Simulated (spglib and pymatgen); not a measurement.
**YSb: a form to analyse**

This cell was written in a non-standard basis with a shifted origin.

```xyz
2
Lattice="2.6728 -5.0181 -2.5017 -2.6405 -2.5883 2.3707 -1.4627 -3.7815 -1.6889" Properties=species:S:1:pos:R:3 pbc="T T T"
Sb    -2.7263    -5.7801     0.5988
Y     -1.3898    -8.2891    -0.6520
```

**Question.** Determine the space group and list the independent atoms.

**Answer.** Cubic, point group m-3m, Pearson symbol cF8, rock salt structure; the primitive cell holds 2 atoms. Sites, in one of the equivalent choices of origin:

Space group Fm-3m (No. 225); a = b = c = 6.2116 Å, α = β = γ = 90.00°

| atom | site | symmetry | x | y | z |
|---|---|---|---|---|---|
| Y | 4b | m-3m | 0.5000 | 0.5000 | 0.5000 |
| Sb | 4a | m-3m | 0.0000 | 0.0000 | 0.0000 |

The structure is the DFT-relaxed one (GGA, GGA+U or r2SCAN) of Materials Project entry mp-215. (spglib and pymatgen; tolerance 0.01 Å.)
